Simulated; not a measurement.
# Se on Rh(100): change of the work function, part 3 of 4

Aim: the work function of Rh(100) at several coverages of Se (bridge site), and the dipole that each adsorbate carries.

Plane-wave DFT, PBE-D3(BJ), built-in PAW.

So far, work function, upper face (eV): step 2 (the clean slab) 5.08; step 3 (17 atoms, coverage 0.25 ML, cell 2x2) 4.98.

## Step 4: The covered slab, k-mesh 6×6×1, coverage 0.5 ML

System of this step: Se/Rh(100). The cell holds 18 atoms: 16 Rh and 2 Se. Cell: a = 5.374 Å, b = 5.374 Å, c = 26.055 Å, α = 90.0°, β = 90.0°, γ = 90.0°. Vacuum lies along c.

Another coverage, to see how the dipoles act on each other as their distance changes.

Input file input.yaml:

```yaml
crystal:
  lattice:
    - [5.374011537, 0.0, 0.0]
    - [0.0, 5.374011537, 0.0]
    - [0.0, 0.0, 26.0547098075]
  atoms:
    - { symbol: Rh, position: [0.25, 0.25, 0.3454269906] }
    - { symbol: Rh, position: [0.0, 0.0, 0.4183504664] }
    - { symbol: Rh, position: [0.25, 0.25, 0.4915489187] }
    - { symbol: Rh, position: [0.0, 0.0, 0.5624351524] }
    - { symbol: Rh, position: [0.25, 0.75, 0.3454269906] }
    - { symbol: Rh, position: [0.0, 0.5, 0.4183504664] }
    - { symbol: Rh, position: [0.25, 0.75, 0.4915489187] }
    - { symbol: Rh, position: [0.0, 0.5, 0.5624351524] }
    - { symbol: Rh, position: [0.75, 0.25, 0.3454269906] }
    - { symbol: Rh, position: [0.5, 0.0, 0.4183504664] }
    - { symbol: Rh, position: [0.75, 0.25, 0.4915489187] }
    - { symbol: Rh, position: [0.5, 0.0, 0.5624351524] }
    - { symbol: Rh, position: [0.75, 0.75, 0.3454269906] }
    - { symbol: Rh, position: [0.5, 0.5, 0.4183504664] }
    - { symbol: Rh, position: [0.75, 0.75, 0.4915489187] }
    - { symbol: Rh, position: [0.5, 0.5, 0.5624351524] }
    - { symbol: Se, position: [0.25, 0.0, 0.6545730094] }
    - { symbol: Se, position: [0.75, 0.5, 0.6545730094] }
kpoints:
  mp_grid: { grid: [6, 6, 1] }
hamiltonian:
  xc: pbe
  dispersion: d3bj
scf:
  occupations: { method: fermi_dirac, width: 0.1 }
  convergence: { dr2_threshold: 1.0e-08 }
efield:
  axis: 3
  dipole_correction: true
  ramp_position: 0.97
  ramp_width: 0.06
relax:
  f_tol: 0.02
  max_steps: 60
  constraints: [{ sites: [0, 1, 4, 5, 8, 9, 12, 13] }]
output:
  bader: true
  dos: { projected: true, e_range: [-8, 4] }
  write_potential: true
  write_density: true
  volumetric_format: npy
```

Launch:

```
$ dft run input.yaml --threads 4 --pin off --max-ram 12288MiB --backend cpu --events-out ev --progress --plain --runs-dir out
```

Numbers of over 12 decimals in the logs are rounded to 6 here.

The program printed:

```text
[...]
Crystal: 18 atoms, lattice volume = 752.460 Å³
Basis set: ecut = 420 eV, 14623 PW (Γ), exchange–correlation on 72×72×360 points (8 copies of the dense FFT grid, shifted against one another)
Bands: 183, of which v1, the nominal top of the filled ones, is band 152 counted from 1 (151 counted from 0)
Symmetry: 8 space group operations
[...]
k-points: 16 of 36
[...]
SCF iter   1: F=—  HF=-113385.641150 eV  |F-HF|=—  |Δ(HF+E_count)|=         —  Δρ=9.11e-3  dr2=8.38e0  ethr=1.77e-3  p=-0.023 e·Å  D=-5.56e-3 V/Å  ΔV_dip=0.14 eV  dr2_dipole=3.42e0  V_vac-E_F(+/−)=5.01/4.87 eV  ⟨swp⟩=7.7  Hψ=12708  notcnv=0  defer=77
[...]
SCF iter  10: F=-113385.524646 eV  HF=-113385.524646 eV  |F-HF|=3.76e-8  |Δ(HF+E_count)|=   1.59e-7  Δρ=5.73e-7  dr2=4.34e-9  ethr=3.29e-12  p=-0.049 e·Å  D=-1.18e-2 V/Å  ΔV_dip=0.31 eV  dr2_dipole=6.49e-10  V_vac-E_F(+/−)=5.40/5.09 eV  ⟨swp⟩=17.9  Hψ=23988  notcnv=0
SCF 1 converged in 10 iterations: F = -113385.524646 eV  dr2 = 4.34e-9
[...]
relax step   1: F+E_penalty+E_count = -113385.52464620 eV  Δ(F+E_penalty+E_count) = +0.000e0 eV  max|allowed force component| = 2.879e0 eV/Å  Δτ_max = 0.0000 Å  (10 SCF iters, accepted)
[...]
SCF iter  11: F=-113386.896459 eV  HF=-113386.896459 eV  |F-HF|=2.82e-8  |Δ(HF+E_count)|=   3.25e-8  Δρ=5.60e-7  dr2=6.15e-9  ethr=3.29e-12  p=-0.003 e·Å  D=-6.97e-4 V/Å  ΔV_dip=0.02 eV  dr2_dipole=1.13e-9  V_vac-E_F(+/−)=5.10/5.08 eV  ⟨swp⟩=15.2  Hψ=20875  notcnv=0
SCF 2 converged in 11 iterations: F = -113386.896459 eV  dr2 = 6.15e-9
relax step   2: F+E_penalty+E_count = -113386.89645880 eV  Δ(F+E_penalty+E_count) = -1.372e0 eV  max|allowed force component| = 2.181e0 eV/Å  Δτ_max = 0.1949 Å  (11 SCF iters, accepted)
[...]
SCF iter  11: F=-113387.453696 eV  HF=-113387.453696 eV  |F-HF|=2.96e-8  |Δ(HF+E_count)|=   1.90e-8  Δρ=4.05e-7  dr2=2.67e-9  ethr=3.29e-12  p=0.047 e·Å  D=1.14e-2 V/Å  ΔV_dip=-0.30 eV  dr2_dipole=5.37e-10  V_vac-E_F(+/−)=4.77/5.06 eV  ⟨swp⟩=14.4  Hψ=20085  notcnv=0
SCF 3 converged in 11 iterations: F = -113387.453696 eV  dr2 = 2.67e-9
relax step   3: F+E_penalty+E_count = -113387.45369609 eV  Δ(F+E_penalty+E_count) = -5.572e-1 eV  max|allowed force component| = 5.350e-1 eV/Å  Δτ_max = 0.1949 Å  (11 SCF iters, accepted)
[...]
relax step   4: F+E_penalty+E_count = -113387.50940661 eV  Δ(F+E_penalty+E_count) = -5.571e-2 eV  max|allowed force component| = 2.284e-1 eV/Å  Δτ_max = 0.1408 Å  (11 SCF iters, accepted)
[...]
relax step   5: F+E_penalty+E_count = -113387.53494787 eV  Δ(F+E_penalty+E_count) = -2.554e-2 eV  max|allowed force component| = 2.376e-2 eV/Å  Δτ_max = 0.0509 Å  (9 SCF iters, accepted)
SCF iter   1: F=—  HF=-113387.535639 eV  |F-HF|=—  |Δ(HF+E_count)|=         —  Δρ=2.14e-4  dr2=3.84e-4  ethr=2.22e-6  p=0.045 e·Å  D=1.09e-2 V/Å  ΔV_dip=-0.28 eV  dr2_dipole=9.35e-5  V_vac-E_F(+/−)=4.77/5.06 eV  ⟨swp⟩=2.0  Hψ=4892  notcnv=0  defer=19
[...]
SCF iter   6: F=-113387.535062 eV  HF=-113387.535062 eV  |F-HF|=6.35e-8  |Δ(HF+E_count)|=   3.01e-7  Δρ=5.91e-7  dr2=4.57e-9  ethr=3.29e-12  p=0.045 e·Å  D=1.09e-2 V/Å  ΔV_dip=-0.28 eV  dr2_dipole=2.16e-11  V_vac-E_F(+/−)=4.77/5.06 eV  ⟨swp⟩=12.2  Hψ=20720  notcnv=0
SCF 6 converged in 6 iterations: F = -113387.535062 eV  dr2 = 4.57e-9
relax step   6: F+E_penalty+E_count = -113387.53506176 eV  Δ(F+E_penalty+E_count) = -1.139e-4 eV  max|allowed force component| = 5.239e-3 eV/Å  Δτ_max = 0.0025 Å  (6 SCF iters, accepted)
[...]
WARN: The input density's exchange-correlation potential varies sharply where the density is thin. Do not read a vacuum level from v_tot or v_xc, or from such a field of the output density. On a cell that repeats whose density bears no net charge and no dipole along the vacuum's axis use v_es (v_loc + v_h of the components); under efield.dipole_correction with no amplitude use v_es + v_field, which holds any external [...]
SCF converged after 6 iterations
Free energy (F): -113387.535062 eV
[...]
Internal energy: -113386.647571 eV  (E = F + TS)
E sigma→0 (E₀):  -113387.091316 eV
Entropy (-TS):   -0.887491 eV (-49.305 meV/atom)
Fermi energy:    3.922565 eV
Dipole field:    D = 0.010891 V/Å  (p = 0.045290 e·Å, saw-weighted, corrected)
Work function:   Φ+ = 4.7727 eV   Φ− = 5.0564 eV
[...]
--- Forces (eV/Å), atoms counted from 1 ---
  atom   1  Rh     0.00000000    -0.05655323     0.45908284
  atom   2  Rh    -0.06012517     0.00000000    -0.45643563
  atom   3  Rh     0.00000000     0.00523866    -0.00385973
  atom   4  Rh     0.00025771    -0.00000000     0.00054456
  atom   5  Rh     0.00000000     0.05655323     0.45908284
  atom   6  Rh     0.06012517     0.00000000    -0.45643563
  atom   7  Rh     0.00000000    -0.00523866    -0.00385973
  atom   8  Rh    -0.00025771    -0.00000000     0.00054456
  atom   9  Rh     0.00000000     0.05655323     0.45908284
  atom  10  Rh     0.06012517     0.00000000    -0.45643563
  atom  11  Rh     0.00000000    -0.00523866    -0.00385973
  atom  12  Rh    -0.00025771    -0.00000000     0.00054456
  atom  13  Rh     0.00000000    -0.05655323     0.45908284
  atom  14  Rh    -0.06012517     0.00000000    -0.45643563
  atom  15  Rh     0.00000000     0.00523866    -0.00385973
  atom  16  Rh     0.00025771    -0.00000000     0.00054456
  atom  17  Se     0.00000000     0.00000000     0.00131483
  atom  18  Se     0.00000000    -0.00000000     0.00131483
  max |Σ_I F_I| component: 4.22e-5 eV/Å
--- Band table (eV; the first three rows and the last of 16) ---
  k-point 0: bands = [... 148 lower, 4.1507, 4.2147, 4.2416, 4.2508, 4.3081, 4.3339, 4.3582, 4.3609, ... 27 higher]
  k-point 1: bands = [... 148 lower, 4.0226, 4.0645, 4.0774, 4.1661, 4.2268, 4.2820, 4.3719, 4.4152, ... 27 higher]
  k-point 2: bands = [... 148 lower, 3.7141, 3.8288, 3.9532, 3.9581, 4.0039, 4.0771, 4.1275, 4.2721, ... 27 higher]
  k-point 15: bands = [... 148 lower, 2.9611, 2.9611, 3.2932, 3.2932, 3.3804, 3.3804, 3.4841, 3.4841, ... 27 higher]
--- Relaxed structure (6 steps of the walk, 6 accepted, 0 SCFs on fresh bases) ---
  F+E_penalty+E_count = -113387.53506176 eV   max|allowed force component| = 5.239e-3 eV/Å
  atoms:
    - { symbol: Rh, position: [0.25, 0.25, 0.3454269906] }
    - { symbol: Rh, position: [0.0, 0.0, 0.4183504664] }
    - { symbol: Rh, position: [0.25, 0.250521, 0.491174] }
    - { symbol: Rh, position: [-0.00702602, 0, 0.564247] }
    - { symbol: Rh, position: [0.25, 0.75, 0.3454269906] }
    - { symbol: Rh, position: [0.0, 0.5, 0.4183504664] }
    - { symbol: Rh, position: [0.25, 0.749479, 0.491174] }
    - { symbol: Rh, position: [0.00702602, 0.5, 0.564247] }
    - { symbol: Rh, position: [0.75, 0.25, 0.3454269906] }
    - { symbol: Rh, position: [0.5, 0.0, 0.4183504664] }
    - { symbol: Rh, position: [0.75, 0.249479, 0.491174] }
    - { symbol: Rh, position: [0.507026, 0, 0.564247] }
    - { symbol: Rh, position: [0.75, 0.75, 0.3454269906] }
    - { symbol: Rh, position: [0.5, 0.5, 0.4183504664] }
    - { symbol: Rh, position: [0.75, 0.750521, 0.491174] }
    - { symbol: Rh, position: [0.492974, 0.5, 0.564247] }
    - { symbol: Se, position: [0.25, 0, 0.636220] }
    - { symbol: Se, position: [0.75, 0.5, 0.636220] }
--- Bader charges: 18 sites ---
  site symbol  charge [e]  shift [e]
     0     Rh     -0.0430     0.0001
     1     Rh      0.0446     0.0001
     2     Rh      0.0091     0.0000
     3     Rh      0.0375     0.0017
     4     Rh     -0.0430     0.0001
     5     Rh      0.0446     0.0001
     6     Rh      0.0091     0.0000
     7     Rh      0.0375     0.0017
     8     Rh     -0.0430     0.0001
     9     Rh      0.0446     0.0001
    10     Rh      0.0091     0.0000
    11     Rh      0.0375     0.0017
    12     Rh     -0.0430     0.0001
    13     Rh      0.0446     0.0001
    14     Rh      0.0091     0.0000
    15     Rh      0.0375     0.0017
    16     Se     -0.0963     0.0034
    17     Se     -0.0963     0.0034
  estimated error of the sums over rays = 5.2e-4 e
```

Elapsed: 13 min, on 4 threads of Arm Neoverse N1, shared host; peak memory 4 GiB; 50 min of CPU time.

Relaxation path:

| step | energy less that of the first step (eV) | largest force component (eV/Å) |
| --- | --- | --- |
| 1 | 0.0000 | 2.8789 |
| 2 | -1.3718 | 2.1806 |
| 3 | -1.9290 | 0.5350 |
| 4 | -1.9848 | 0.2284 |
| 5 | -2.0103 | 0.0238 |
| 6 | -2.0104 | 0.0052 |

Forces are held to the 8 operations that the run works with; a distortion that breaks them can't arise in this run.

The atoms that moved most (Å):

| atom | dx | dy | dz | length |
| --- | --- | --- | --- | --- |
| Se18 | 0.000 | 0.000 | -0.478 | 0.478 |
| Se17 | 0.000 | 0.000 | -0.478 | 0.478 |
| Rh16 | -0.038 | 0.000 | 0.047 | 0.060 |
| Rh12 | 0.038 | 0.000 | 0.047 | 0.060 |
| Rh4 | -0.038 | 0.000 | 0.047 | 0.060 |
| Rh8 | 0.038 | 0.000 | 0.047 | 0.060 |
| Rh7 | 0.000 | -0.003 | -0.010 | 0.010 |
| Rh15 | 0.000 | 0.003 | -0.010 | 0.010 |

Final coordinates:

```xyz
18
Lattice="5.3740 0.0000 0.0000 0.0000 5.3740 0.0000 0.0000 0.0000 26.0547" Properties=species:S:1:pos:R:3
Rh    1.3435    1.3435    9.0000
Rh    0.0000    0.0000   10.9000
Rh    1.3435    1.3463   12.7974
Rh   -0.0378    0.0000   14.7013
Rh    1.3435    4.0305    9.0000
Rh    0.0000    2.6870   10.9000
Rh    1.3435    4.0277   12.7974
Rh    0.0378    2.6870   14.7013
Rh    4.0305    1.3435    9.0000
Rh    2.6870    0.0000   10.9000
Rh    4.0305    1.3407   12.7974
Rh    2.7248    0.0000   14.7013
Rh    4.0305    4.0305    9.0000
Rh    2.6870    2.6870   10.9000
Rh    4.0305    4.0333   12.7974
Rh    2.6492    2.6870   14.7013
Se    1.3435    0.0000   16.5765
Se    4.0305    2.6870   16.5765
```

This step gave:

```
energy at zero smearing        : -113387.0913 eV
work function, upper face      : 4.773 eV
work function, lower face      : 5.056 eV
dipole along the normal        : 0.04529 e·Å
step between the vacuum levels : -0.2838 eV
```

The density of states has structure finer than the step of the table below, so its rows give means over 0.5 eV, whole bins alone (the curve runs from -8 to 1.98 eV). Peaks (eV: height): -4.69: 38.1, -3.10: 42.3, -2.74: 46.6, -2.62: 43.7, -2.50: 55.4, 0.48: 43.7, 0.57: 37.9.

The density of states by energy, zero at the Fermi level; means over each step:

| energy (eV) | density of states (states/eV a cell) |
| --- | --- |
| -7.5 | 0.00391 |
| -7.0 | 1.000 |
| -6.5 | 1.34 |
| -6.0 | 4.11 |
| -5.5 | 21.2 |
| -5.0 | 25.5 |
| -4.5 | 26.1 |
| -4.0 | 25.6 |
| -3.5 | 21.3 |
| -3.0 | 27.1 |
| -2.5 | 33.1 |
| -2.0 | 23.0 |
| -1.5 | 28.4 |
| -1.0 | 24.1 |
| -0.5 | 28.6 |
| 0.0 | 26.8 |
| 0.5 | 30.2 |
| 1.0 | 9.34 |
| 1.5 | 7.13 |

Projected DOS per atom over height of the atomic layer and energy from the Fermi level. Layers: Rh4 Rh4 Rh4 Rh4 Se2 from below.

Ten even steps from '_' (0.00 states/eV) to '@' (2.49 states/eV), each cell a mean:
```
__..______
......::::
--------::
**####++==
%%**++++--
@@++==**..
##==++**..
@@++++**::
##--==**::
##++++**::
####@@**::
==++++++--
++++++++==
++**==**==
==##==**++
::##%%++::
..**%%==::
__..::____
__________
__________
__________
__________
```
Columns: height of the atomic layer (Å) from 9 to 16.6; rows upwards: energy from the Fermi level (eV) from -7.96 to 1.95.

The relaxation took 6 steps and lowered the energy by 2.0 eV; the largest force on the free atoms ends at 0.0052 eV/Å.

The covered face has 4.77 eV, -0.31 eV against the clean one; the bare back face has moved by -0.02 eV, a measure of how thin the slab is.

## Step 5: Adsorbate added, k-mesh 11×11×1, coverage 1 ML

System of this step: Se/Rh(100). The cell holds 5 atoms: 4 Rh and 1 Se. Cell: a = 2.687 Å, b = 2.687 Å, c = 26.055 Å, α = 90.0°, β = 90.0°, γ = 90.0°. Vacuum lies along c.

Another coverage, to see how the dipoles act on each other as their distance changes.

input.yaml, the sections that differ from step 4:

```yaml
crystal:
  lattice:
    - [2.6870057685, 0.0, 0.0]
    - [0.0, 2.6870057685, 0.0]
    - [0.0, 0.0, 26.0547098075]
  atoms:
    - { symbol: Rh, position: [0.5, 0.5, 0.3454269906] }
    - { symbol: Rh, position: [0.0, 0.0, 0.4183504664] }
    - { symbol: Rh, position: [0.5, 0.5, 0.4915489187] }
    - { symbol: Rh, position: [0.0, 0.0, 0.5624351524] }
    - { symbol: Se, position: [0.5, 0.0, 0.6545730094] }
kpoints:
  mp_grid: { grid: [11, 11, 1] }
relax:
  f_tol: 0.02
  max_steps: 60
  constraints: [{ sites: [0, 1] }]
output:
  bader: true
  write_potential: true
  write_density: true
  volumetric_format: npy
# hamiltonian, scf, efield: as in step 4
```

The program printed:

```text
[...]
Crystal: 5 atoms, lattice volume = 188.115 Å³
Basis set: ecut = 420 eV, 3699 PW (Γ), exchange–correlation on 36×36×360 points (8 copies of the dense FFT grid, shifted against one another)
Bands: 51, of which v1, the nominal top of the filled ones, is band 42 counted from 1 (41 counted from 0)
Symmetry: 4 space group operations
[...]
- { symbol: Rh, position: [0.5, 0.5, 0.490742] }
    - { symbol: Rh, position: [0.0, 0.0, 0.564769] }
    - { symbol: Se, position: [0.5, 0.0, 0.644330] }
--- Bader charges: 5 sites ---
  site symbol  charge [e]  shift [e]
     0     Rh     -0.0442     0.0001
     1     Rh      0.0461     0.0001
     2     Rh     -0.0057     0.0000
     3     Rh      0.0348     0.0018
     4     Se     -0.0309     0.0018
  estimated error of the sums over rays = 4.5e-4 e
[key lines of the parts left out:]
SCF converged after 6 iterations
Free energy (F): -31081.819645 eV
Fermi energy:    5.058867 eV
Dipole field:    D = 0.035531 V/Å  (p = 0.036937 e·Å, saw-weighted, corrected)
Work function:   Φ+ = 4.0974 eV   Φ− = 5.0231 eV
```

Wall time 90 s (4 threads); peak memory 0.64 GiB; 5.8 min of CPU time.

Relaxation path:

| step | energy less that of the first step (eV) | largest force component (eV/Å) |
| --- | --- | --- |
| 1 | 0.0000 | 1.2024 |
| 2 | -0.1962 | 0.3293 |
| 3 | -0.2038 | 0.1599 |
| 4 | -0.2094 | 0.0688 |
| 5 | -0.2096 | 0.0035 |

Forces are held to the 4 operations that the run works with; a distortion that breaks them can't arise in this run.

The atoms that moved most (Å):

| atom | dx | dy | dz | length |
| --- | --- | --- | --- | --- |
| Se5 | 0.000 | 0.000 | -0.267 | 0.267 |
| Rh4 | 0.000 | 0.000 | 0.061 | 0.061 |
| Rh3 | 0.000 | 0.000 | -0.021 | 0.021 |

Final coordinates:

```cif
data_structure
_symmetry_space_group_name_H-M 'P 1'
_symmetry_Int_Tables_number 1
_cell_length_a 2.6870
_cell_length_b 2.6870
_cell_length_c 26.0547
_cell_angle_alpha 90.000
_cell_angle_beta 90.000
_cell_angle_gamma 90.000
_cell_volume 188.12
loop_
_atom_site_label
_atom_site_type_symbol
_atom_site_fract_x
_atom_site_fract_y
_atom_site_fract_z
_atom_site_occupancy
Rh1 Rh 0.50000 0.50000 0.34543 1
Rh2 Rh 0.00000 0.00000 0.41835 1
Rh3 Rh 0.50000 0.50000 0.49074 1
Rh4 Rh 0.00000 0.00000 0.56477 1
Se5 Se 0.50000 0.00000 0.64433 1
```

The relaxation took 5 steps and lowered the energy by 0.21 eV; the largest force on the free atoms ends at 0.0035 eV/Å.

The covered face has 4.10 eV, -0.98 eV against the clean one; the bare back face has moved by -0.05 eV, a measure of how thin the slab is.

## Step 6: Work function against coverage

This step: plane-wave DFT, PBE-D3(BJ), built-in PAW; work function against coverage.

The runs are now put side by side.

Numbers from this step:

```
work function of the clean face     : 5.078 eV
largest change of the work function : -0.9807 eV
```

Table of work function of the covered face by coverage:

| coverage (adsorbates/nm²) | work function of the covered face (eV) |
| --- | --- |
| 0.00 | 5.08 |
| 3.46 | 4.98 |
| 6.93 | 4.77 |
| 13.85 | 4.10 |

The dipole per adsorbate comes from the change of the cell's dipole. Coverage, by row:

| coverage (1/nm²) | coverage (ML) | work function (eV) | change (eV) | dipole per adsorbate, positive end outwards (debye) | mean height of the added atoms over the highest substrate atom (Å) |
| --- | --- | --- | --- | --- | --- |
| 3.463 | 0.25 | 4.977 | -0.1011 | 0.065 | 1.868 |
| 6.925 | 0.5 | 4.773 | -0.3055 | 0.109 | 1.875 |
| 13.85 | 1 | 4.097 | -0.9807 | 0.178 | 2.073 |

(Part 3 of 4 ends here.)

[Logs are printed without paths, hosts, clocks, repeated set-up lines and the standing remarks that a program may print on its own settings, such as how far it seeks lower states.]

[Hosts, paths, dates, database ids (printed as entryN), source tags and the programs' standing remarks are cut or masked in the printed files.]

[Maps of the electrostatic potential energy from the program leave out the sawtooth potential of an applied field or a dipole correction, so their vacuum need not be flat; planar profiles and work functions include it.]

[The density of states shown here was stored with 400 of the rows of the run's finer table, so its peaks can read low, often by over a quarter, or be missed, and its means over a window can be off by a tenth or more.]
